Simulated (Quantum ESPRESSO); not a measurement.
# AlN/SiC(110) interfaces, stepped through the in-plane cubic lattice constant, part 6 of 10

What law, if any, do the results for AlN/SiC(110) interfaces follow against the in-plane cubic lattice constant?

Quantum ESPRESSO 7.5; plane-wave DFT, PBE, GBRV ultrasoft pseudopotentials.

So far. Step 5 (Relaxing cell and ions, 4.34 Å):  The last row is no step: it is a fresh SCF in the final cell with a new plane-wave basis, +0 meV from the row before.

The structure was built from a prototype and need not be the compound's stable phase.

## Step 11: Variable-cell relaxation, 4.376 Å

System of this step: AlN, held at a = 4.376 Å in the (110) plane. Symmetry: Imm2, No. 44, orthorhombic system. The conventional cell has a = 3.094 Å, b = 3.128 Å, c = 4.376 Å, α = 90.00°, β = 90.00°, γ = 90.00°. Al has 4 N at 1.89 to 1.91 Å nearest. N has 4 Al at 1.89 to 1.91 Å nearest. Farther neighbours and most contacts between anions are not listed.

The input, m1.first.relax.in:

```
&control
  prefix = 'm1.first.relax'
  outdir = './out'
  pseudo_dir = './pseudo'
  nstep = 70
  forc_conv_thr = 0.0004
  calculation = 'vc-relax'
/
&system
  ibrav = 0
  nat = 4
  ntyp = 2
  ecutwfc = 48
  ecutrho = 240
  occupations = 'smearing'
  smearing = 'fd'
  degauss = 0.002
/
&electrons
  conv_thr = 1e-09
  mixing_beta = 0.4
  electron_maxstep = 120
/
&ions
/
&cell
  cell_dofree = 'z'
  press_conv_thr = 0.4
/
ATOMIC_SPECIES
  Al  26.9815  al_pbe_v1.uspp.F.UPF
  N   14.0070  n_pbe_v1.2.uspp.F.UPF
CELL_PARAMETERS angstrom
  4.37600000000000 0.00000000000000 0.00000000000000
  0.00000000000000 3.09429927447233 0.00000000000000
  0.00000000000000 0.00000000000000 3.12771770663663
ATOMIC_POSITIONS crystal
  Al  0.000000000000 0.000000000000 0.000000000000
  N   0.250000000000 0.500000000000 0.000000000000
  Al  0.500000000000 0.500000000000 0.500000000000
  N   0.750000000000 0.000000000000 0.500000000000
K_POINTS automatic
  3 4 4 0 0 0
```

Run with:

```bash
> OMP_NUM_THREADS=1 mpirun -n 4 pw.x -nk 2 -in m1.first.relax.in > m1.first.relax.out
```

What it wrote:

```text
[banner, memory and clock lines left out]
Program PWSCF v.7.5 starts
[...]
Message from routine setup:
[...]
number of electrons       =        16.00
     number of Kohn-Sham states=           12
     kinetic-energy cutoff     =      48.0000  Ry
     charge density cutoff     =     240.0000  Ry
[...]
number of k points=    18  Fermi-Dirac smearing, width (Ry)=  0.0020
[...]
Dense  grid:    17933 G-vectors     FFT dimensions: (  45,  30,  30)
[...]
Starting wfcs are   16 randomized atomic wfcs
[...]
estimated scf accuracy    <       1.21022293 Ry
[...]
estimated scf accuracy    <       0.03397267 Ry
[...]
estimated scf accuracy    <       0.01163949 Ry
[...]
estimated scf accuracy    <       0.00179701 Ry
[...]
estimated scf accuracy    <       0.00008649 Ry
[...]
estimated scf accuracy    <       0.00002075 Ry
[...]
estimated scf accuracy    <       0.00001170 Ry
[...]
estimated scf accuracy    <       0.00000085 Ry
[...]
estimated scf accuracy    <       0.00000023 Ry
[...]
estimated scf accuracy    <          8.5E-09 Ry
[...]
the Fermi energy is     8.8592 ev
!    total energy              =     -54.09328395 Ry
     estimated scf accuracy    <          7.6E-10 Ry
     smearing contrib. (-TS)   =       0.00000000 Ry
     internal energy E=F+TS    =     -54.09328395 Ry
[...]
one-electron contribution =      -2.34584618 Ry
     hartree contribution      =      11.38715328 Ry
     xc contribution           =     -19.77078609 Ry
     ewald contribution        =     -43.36380497 Ry
     convergence has been achieved in  11 iterations
[...]
Total force =     0.007087     Total SCF correction =     0.000009
[...]
estimated scf accuracy    <       0.00000825 Ry
[...]
estimated scf accuracy    <       0.00000156 Ry
[...]
estimated scf accuracy    <       0.00000004 Ry
[...]
estimated scf accuracy    <          8.4E-09 Ry
[...]
the Fermi energy is     8.8759 ev
!    total energy              =     -54.09332028 Ry
     estimated scf accuracy    <          1.6E-10 Ry
     smearing contrib. (-TS)   =       0.00000000 Ry
     internal energy E=F+TS    =     -54.09332028 Ry
[...]
one-electron contribution =      -2.32957362 Ry
     hartree contribution      =      11.38397220 Ry
     xc contribution           =     -19.77264807 Ry
     ewald contribution        =     -43.37507078 Ry
     convergence has been achieved in   5 iterations
[...]
Total force =     0.002532     Total SCF correction =     0.000021
[...]
estimated scf accuracy    <       0.00000192 Ry
[...]
estimated scf accuracy    <       0.00000036 Ry
[...]
estimated scf accuracy    <       0.00000001 Ry
[...]
estimated scf accuracy    <          2.1E-09 Ry
[...]
estimated scf accuracy    <          3.9E-11 Ry
[...]
the Fermi energy is     8.8716 ev
!    total energy              =     -54.09332669 Ry
     estimated scf accuracy    <          4.0E-12 Ry
     smearing contrib. (-TS)   =       0.00000000 Ry
     internal energy E=F+TS    =     -54.09332669 Ry
[...]
one-electron contribution =      -2.33387322 Ry
     hartree contribution      =      11.38465338 Ry
     xc contribution           =     -19.77199153 Ry
     ewald contribution        =     -43.37211532 Ry
     convergence has been achieved in   6 iterations
[...]
Total force =     0.000308     Total SCF correction =     0.000001
[...]
estimated scf accuracy    <       0.00000010 Ry
[...]
estimated scf accuracy    <       0.00000002 Ry
[...]
estimated scf accuracy    <          1.8E-09 Ry
[...]
estimated scf accuracy    <          2.5E-10 Ry
[...]
the Fermi energy is     8.8651 ev
!    total energy              =     -54.09332743 Ry
     estimated scf accuracy    <          7.7E-12 Ry
     smearing contrib. (-TS)   =       0.00000000 Ry
     internal energy E=F+TS    =     -54.09332743 Ry
[...]
one-electron contribution =      -2.34019860 Ry
     hartree contribution      =      11.38579808 Ry
     xc contribution           =     -19.77116166 Ry
     ewald contribution        =     -43.36776525 Ry
     convergence has been achieved in   5 iterations
[...]
Total force =     0.000058     Total SCF correction =     0.000004
[...]
estimated scf accuracy    <          8.0E-09 Ry
[...]
estimated scf accuracy    <          1.6E-09 Ry
[...]
estimated scf accuracy    <          2.5E-10 Ry
[...]
the Fermi energy is     8.8624 ev
!    total energy              =     -54.09332749 Ry
     estimated scf accuracy    <          5.8E-12 Ry
     smearing contrib. (-TS)   =       0.00000000 Ry
     internal energy E=F+TS    =     -54.09332749 Ry
[...]
one-electron contribution =      -2.34273258 Ry
     hartree contribution      =      11.38627347 Ry
     xc contribution           =     -19.77084061 Ry
     ewald contribution        =     -43.36602778 Ry
     convergence has been achieved in   4 iterations
[...]
Total force =     0.000023     Total SCF correction =     0.000003
[...]
number of electrons       =        16.00
     number of Kohn-Sham states=           12
     kinetic-energy cutoff     =      48.0000  Ry
     charge density cutoff     =     240.0000  Ry
[...]
number of k points=    18  Fermi-Dirac smearing, width (Ry)=  0.0020
[...]
Dense  grid:    17929 G-vectors     FFT dimensions: (  45,  30,  30)
[...]
Starting wfcs are   16 randomized atomic wfcs
[...]
estimated scf accuracy    <       1.19837466 Ry
[...]
estimated scf accuracy    <       0.03200077 Ry
[...]
estimated scf accuracy    <       0.01139000 Ry
[...]
estimated scf accuracy    <       0.00163915 Ry
[...]
estimated scf accuracy    <       0.00007172 Ry
[...]
estimated scf accuracy    <       0.00002800 Ry
[...]
estimated scf accuracy    <       0.00000530 Ry
[...]
estimated scf accuracy    <       0.00000031 Ry
[...]
estimated scf accuracy    <       0.00000006 Ry
[...]
estimated scf accuracy    <          7.9E-09 Ry
[...]
estimated scf accuracy    <          1.7E-09 Ry
[...]
estimated scf accuracy    <          6.1E-11 Ry
[...]
the Fermi energy is     8.0134 ev
!    total energy              =     -54.09332741 Ry
     estimated scf accuracy    <          1.4E-13 Ry
     smearing contrib. (-TS)   =       0.00000000 Ry
     internal energy E=F+TS    =     -54.09332741 Ry
[...]
one-electron contribution =      -2.34273386 Ry
     hartree contribution      =      11.38627514 Ry
     xc contribution           =     -19.77084092 Ry
     ewald contribution        =     -43.36602778 Ry
     convergence has been achieved in  13 iterations
[...]
Total force =     0.000022     Total SCF correction =     0.000000
[...]
```

The job ended after 12 s (4 MPI ranks of Intel Xeon at 2.70GHz, shared host; peak memory 0.24 GiB).

Little changed from the start: no atom moved by 0.005 Å and no cell edge by 0.1 %.

 The last row is no step: it is a fresh SCF in the final cell with a new plane-wave basis, +0 meV from the row before.

Read from the output:

* free energy: -735.9772 eV
* Fermi energy: 8.013 eV

## Step 12: SCF with pw.x, 4.376 Å

The input, m1.first.bulk.in:

```
&control
  prefix = 'm1.first.bulk'
  outdir = './out'
  pseudo_dir = './pseudo'
  calculation = 'scf'
  tprnfor = .true.
/
&system
  ibrav = 0
  nat = 4
  ntyp = 2
  ecutwfc = 40
  ecutrho = 200
  occupations = 'smearing'
  smearing = 'fd'
  degauss = 0.002
  nbnd = 12
/
&electrons
  conv_thr = 1e-09
  mixing_beta = 0.4
  electron_maxstep = 120
/
ATOMIC_SPECIES
  Al  26.9815  al_pbe_v1.uspp.F.UPF
  N   14.0070  n_pbe_v1.2.uspp.F.UPF
CELL_PARAMETERS angstrom
  4.37600000000000 0.00000000000000 0.00000000000000
  0.00000000000000 3.09429927400000 0.00000000000000
  0.00000000000000 0.00000000000000 3.12745821600000
ATOMIC_POSITIONS crystal
  Al  -0.000739572500 0.000000000000 0.000000000000
  N   0.250739220300 0.500000000000 0.000000000000
  Al  0.499260953000 0.500000000000 0.500000000000
  N   0.750739399200 0.000000000000 0.500000000000
K_POINTS automatic
  6 8 8 0 0 0
```

Run with:

```bash
> OMP_NUM_THREADS=1 mpirun -n 4 pw.x -nk 4 -in m1.first.bulk.in > m1.first.bulk.out
```

What it wrote:

```text
[banner, memory and clock lines left out]
Program PWSCF v.7.5 starts
[...]
Message from routine setup:
[...]
number of electrons       =        16.00
     number of Kohn-Sham states=           12
     kinetic-energy cutoff     =      40.0000  Ry
     charge density cutoff     =     200.0000  Ry
[...]
number of k points=   100  Fermi-Dirac smearing, width (Ry)=  0.0020
[...]
Dense  grid:    13685 G-vectors     FFT dimensions: (  40,  27,  27)
[...]
Starting wfcs are   16 randomized atomic wfcs
[...]
estimated scf accuracy    <       1.20689276 Ry
[...]
estimated scf accuracy    <       0.03445778 Ry
[...]
estimated scf accuracy    <       0.01146607 Ry
[...]
estimated scf accuracy    <       0.00154761 Ry
[...]
estimated scf accuracy    <       0.00010217 Ry
[...]
estimated scf accuracy    <       0.00001657 Ry
[...]
estimated scf accuracy    <       0.00000293 Ry
[...]
estimated scf accuracy    <       0.00000030 Ry
[...]
estimated scf accuracy    <       0.00000002 Ry
[...]
estimated scf accuracy    <          1.4E-09 Ry
[...]
the Fermi energy is     8.8592 ev
!    total energy              =     -54.09497487 Ry
     estimated scf accuracy    <          7.5E-10 Ry
     smearing contrib. (-TS)   =       0.00000000 Ry
     internal energy E=F+TS    =     -54.09497487 Ry
[...]
one-electron contribution =      -2.33616948 Ry
     hartree contribution      =      11.37527497 Ry
     xc contribution           =     -19.76805257 Ry
     ewald contribution        =     -43.36602778 Ry
     convergence has been achieved in  11 iterations
[...]
Total force =     0.000071     Total SCF correction =     0.000000
[...]
```

Run time: 10 s. Hardware: 4 MPI ranks; peak memory 0.25 GiB.

This step gave:

| Quantity | Value |
| --- | --- |
| free energy | -735.9996 eV |
| Fermi energy | 8.859 eV |
| valence top, on the run's zero | 6.833 eV |
| conduction bottom, on the run's zero | 10.08 eV |
| gap by band count | 3.248 eV |

## Step 13: Variable-cell relaxation, 4.376 Å

System of this step: SiC, held at a = 4.376 Å in the (110) plane. The structure is orthorhombic, space group Imm2 (No. 44). Conventional cell: a = 3.094 Å, b = 3.105 Å, c = 4.376 Å, α = 90.00°, β = 90.00°, γ = 90.00°. Nearest to Si lie 4 C at 1.89 to 1.90 Å. C has 4 Si at 1.89 to 1.90 Å nearest. Farther neighbours are not listed.

The input, m1.relax.in:

```
&control
  prefix = 'm1.relax'
  outdir = './out'
  pseudo_dir = './pseudo'
  nstep = 70
  forc_conv_thr = 0.0004
  calculation = 'vc-relax'
/
&system
  ibrav = 0
  nat = 4
  ntyp = 2
  ecutwfc = 48
  ecutrho = 240
  occupations = 'smearing'
  smearing = 'fd'
  degauss = 0.002
/
&electrons
  conv_thr = 1e-09
  mixing_beta = 0.4
  electron_maxstep = 120
/
&ions
/
&cell
  cell_dofree = 'z'
  press_conv_thr = 0.4
/
ATOMIC_SPECIES
  Si  28.0850  si_pbe_v1.uspp.F.UPF
  C   12.0110  c_pbe_v1.2.uspp.F.UPF
CELL_PARAMETERS angstrom
  4.37600000000000 0.00000000000000 0.00000000000000
  0.00000000000000 3.09429927447233 0.00000000000000
  0.00000000000000 0.00000000000000 3.10512932193299
ATOMIC_POSITIONS crystal
  Si  0.000000000000 0.000000000000 0.000000000000
  C   0.250000000000 0.500000000000 0.000000000000
  Si  0.500000000000 0.500000000000 0.500000000000
  C   0.750000000000 0.000000000000 0.500000000000
K_POINTS automatic
  3 4 4 0 0 0
```

Run with:

```bash
> OMP_NUM_THREADS=1 mpirun -n 4 pw.x -nk 2 -in m1.relax.in > m1.relax.out
```

What it wrote:

```text
[banner, memory and clock lines left out]
Program PWSCF v.7.5 starts
[...]
Message from routine setup:
[...]
number of electrons       =        16.00
     number of Kohn-Sham states=           12
     kinetic-energy cutoff     =      48.0000  Ry
     charge density cutoff     =     240.0000  Ry
[...]
number of k points=    18  Fermi-Dirac smearing, width (Ry)=  0.0020
[...]
Dense  grid:    17773 G-vectors     FFT dimensions: (  45,  30,  30)
[...]
Starting wfcs are   16 randomized atomic wfcs
[...]
estimated scf accuracy    <       0.86139726 Ry
[...]
estimated scf accuracy    <       0.03059075 Ry
[...]
estimated scf accuracy    <       0.00881313 Ry
[...]
estimated scf accuracy    <       0.00071585 Ry
[...]
estimated scf accuracy    <       0.00024413 Ry
[...]
estimated scf accuracy    <       0.00001895 Ry
[...]
estimated scf accuracy    <       0.00002632 Ry
[...]
estimated scf accuracy    <       0.00000474 Ry
[...]
estimated scf accuracy    <       0.00000005 Ry
[...]
estimated scf accuracy    <       0.00000024 Ry
[...]
estimated scf accuracy    <          7.9E-09 Ry
[...]
the Fermi energy is     9.9840 ev
!    total energy              =     -42.22891252 Ry
     estimated scf accuracy    <          9.5E-11 Ry
     smearing contrib. (-TS)   =      -0.00000000 Ry
     internal energy E=F+TS    =     -42.22891252 Ry
[...]
one-electron contribution =      10.90179135 Ry
     hartree contribution      =       4.70980959 Ry
     xc contribution           =     -16.19886593 Ry
     ewald contribution        =     -41.64164753 Ry
     convergence has been achieved in  12 iterations
[...]
Total force =     0.001945     Total SCF correction =     0.000001
[...]
estimated scf accuracy    <       0.00000321 Ry
[...]
estimated scf accuracy    <       0.00000054 Ry
[...]
estimated scf accuracy    <       0.00000003 Ry
[...]
estimated scf accuracy    <          2.4E-09 Ry
[...]
the Fermi energy is    10.0153 ev
!    total energy              =     -42.22892480 Ry
     estimated scf accuracy    <          3.2E-10 Ry
     smearing contrib. (-TS)   =      -0.00000000 Ry
     internal energy E=F+TS    =     -42.22892480 Ry
[...]
one-electron contribution =      10.92638780 Ry
     hartree contribution      =       4.70781022 Ry
     xc contribution           =     -16.20287817 Ry
     ewald contribution        =     -41.66024464 Ry
     convergence has been achieved in   5 iterations
[...]
Total force =     0.000264     Total SCF correction =     0.000013
[...]
estimated scf accuracy    <          9.4E-09 Ry
[...]
estimated scf accuracy    <          1.2E-09 Ry
[...]
estimated scf accuracy    <          1.6E-10 Ry
[...]
the Fermi energy is    10.0170 ev
!    total energy              =     -42.22892488 Ry
     estimated scf accuracy    <          7.7E-12 Ry
     smearing contrib. (-TS)   =      -0.00000000 Ry
     internal energy E=F+TS    =     -42.22892488 Ry
[...]
one-electron contribution =      10.92782267 Ry
     hartree contribution      =       4.70772442 Ry
     xc contribution           =     -16.20312606 Ry
     ewald contribution        =     -41.66134591 Ry
     convergence has been achieved in   4 iterations
[...]
Total force =     0.000108     Total SCF correction =     0.000002
[...]
number of electrons       =        16.00
     number of Kohn-Sham states=           12
     kinetic-energy cutoff     =      48.0000  Ry
     charge density cutoff     =     240.0000  Ry
[...]
number of k points=    18  Fermi-Dirac smearing, width (Ry)=  0.0020
[...]
Dense  grid:    17757 G-vectors     FFT dimensions: (  45,  30,  30)
[...]
Starting wfcs are   16 randomized atomic wfcs
[...]
estimated scf accuracy    <       0.86856809 Ry
[...]
estimated scf accuracy    <       0.02984947 Ry
[...]
estimated scf accuracy    <       0.00879699 Ry
[...]
estimated scf accuracy    <       0.00085697 Ry
[...]
estimated scf accuracy    <       0.00021640 Ry
[...]
estimated scf accuracy    <       0.00000635 Ry
[...]
estimated scf accuracy    <       0.00001590 Ry
[...]
estimated scf accuracy    <       0.00000128 Ry
[...]
estimated scf accuracy    <       0.00000003 Ry
[...]
estimated scf accuracy    <          6.4E-09 Ry
[...]
estimated scf accuracy    <          1.5E-09 Ry
[...]
estimated scf accuracy    <          1.1E-10 Ry
[...]
the Fermi energy is    10.0228 ev
!    total energy              =     -42.22892379 Ry
     estimated scf accuracy    <          2.9E-12 Ry
     smearing contrib. (-TS)   =      -0.00000000 Ry
     internal energy E=F+TS    =     -42.22892379 Ry
[...]
one-electron contribution =      10.92782910 Ry
     hartree contribution      =       4.70771730 Ry
     xc contribution           =     -16.20312429 Ry
     ewald contribution        =     -41.66134591 Ry
     convergence has been achieved in  13 iterations
[...]
Total force =     0.000109     Total SCF correction =     0.000000
[...]
```

Run time: 16 s. Hardware: 4 MPI ranks; peak memory 0.29 GiB; 62 s of CPU time.

Step by step:

```csv
step,energy less that of the first step (eV),largest force (eV/Å),volume (Å³)
1,0.0000,0.0251,42.05
2,-0.0002,0.0034,41.99
3,-0.0002,0.0014,41.99
4,-0.0002,0.0014,41.99
```

```csv
cell as run,before,after,change
a (Å),4.376,4.376,+0.0 %
b (Å),3.094,3.094,-0.0 %
c (Å),3.105,3.101,-0.1 %
volume (Å³/atom),10.51,10.50,-0.1 %
```

 The last row is no step: it is a fresh SCF in the final cell with a new plane-wave basis, +0 meV from the row before.

Read from the output:

| Quantity | Value |
| --- | --- |
| free energy | -574.5538 eV |
| Fermi energy | 10.02 eV |

## Step 14: Self-consistent run, 4.376 Å

The input, m1.bulk.in:

```
&control
  prefix = 'm1.bulk'
  outdir = './out'
  pseudo_dir = './pseudo'
  calculation = 'scf'
  tprnfor = .true.
/
&system
  ibrav = 0
  nat = 4
  ntyp = 2
  ecutwfc = 40
  ecutrho = 200
  occupations = 'smearing'
  smearing = 'fd'
  degauss = 0.002
  nbnd = 12
/
&electrons
  conv_thr = 1e-09
  mixing_beta = 0.4
  electron_maxstep = 120
/
ATOMIC_SPECIES
  Si  28.0850  si_pbe_v1.uspp.F.UPF
  C   12.0110  c_pbe_v1.2.uspp.F.UPF
CELL_PARAMETERS angstrom
  4.37600000000000 0.00000000000000 0.00000000000000
  0.00000000000000 3.09429927400000 0.00000000000000
  0.00000000000000 0.00000000000000 3.10074458300000
ATOMIC_POSITIONS crystal
  Si  -0.000101820300 0.000000000000 0.000000000000
  C   0.250101272200 0.500000000000 0.000000000000
  Si  0.499898179600 0.500000000000 0.500000000000
  C   0.750102368600 0.000000000000 0.500000000000
K_POINTS automatic
  6 8 8 0 0 0
```

Run with:

```bash
> OMP_NUM_THREADS=1 mpirun -n 4 pw.x -nk 4 -in m1.bulk.in > m1.bulk.out
```

What it wrote:

```text
[banner, memory and clock lines left out]
Program PWSCF v.7.5 starts
[...]
Message from routine setup:
[...]
number of electrons       =        16.00
     number of Kohn-Sham states=           12
     kinetic-energy cutoff     =      40.0000  Ry
     charge density cutoff     =     200.0000  Ry
[...]
number of k points=   100  Fermi-Dirac smearing, width (Ry)=  0.0020
[...]
Dense  grid:    13545 G-vectors     FFT dimensions: (  40,  27,  27)
[...]
Starting wfcs are   16 randomized atomic wfcs
[...]
estimated scf accuracy    <       0.85362867 Ry
[...]
estimated scf accuracy    <       0.02947666 Ry
[...]
estimated scf accuracy    <       0.00863529 Ry
[...]
estimated scf accuracy    <       0.00074671 Ry
[...]
estimated scf accuracy    <       0.00032172 Ry
[...]
estimated scf accuracy    <       0.00012151 Ry
[...]
estimated scf accuracy    <       0.00002442 Ry
[...]
estimated scf accuracy    <       0.00001720 Ry
[...]
estimated scf accuracy    <       0.00000389 Ry
[...]
estimated scf accuracy    <       0.00000001 Ry
[...]
estimated scf accuracy    <       0.00000043 Ry
[...]
estimated scf accuracy    <       0.00000001 Ry
[...]
the Fermi energy is     9.8245 ev
!    total energy              =     -42.23441981 Ry
     estimated scf accuracy    <          2.8E-10 Ry
     smearing contrib. (-TS)   =      -0.00000000 Ry
     internal energy E=F+TS    =     -42.23441981 Ry
[...]
one-electron contribution =      10.93425977 Ry
     hartree contribution      =       4.69024794 Ry
     xc contribution           =     -16.19758159 Ry
     ewald contribution        =     -41.66134592 Ry
     convergence has been achieved in  13 iterations
[...]
Total force =     0.000060     Total SCF correction =     0.000001
[...]
```

It took 15 s on 4 MPI ranks; peak memory 0.29 GiB.

This step gave:

| Quantity | Value |
| --- | --- |
| free energy | -574.6286 eV |
| Fermi energy | 9.825 eV |
| valence top, on the run's zero | 9.286 eV |
| conduction bottom, on the run's zero | 10.65 eV |
| gap by band count | 1.368 eV |

[end of part 6 of 10]

[Logs are printed without paths, hosts, clocks, repeated set-up lines and the standing remarks that a program may print on its own settings, such as how far it seeks lower states.]

[Hosts, paths, dates, database ids (printed as entryN), source tags and the programs' standing remarks are cut or masked in the printed files.]

[Maps of the electrostatic potential energy from the unnamed code leave out the sawtooth potential of an applied field or a dipole correction, so their vacuum need not be flat; planar profiles and work functions include it.]
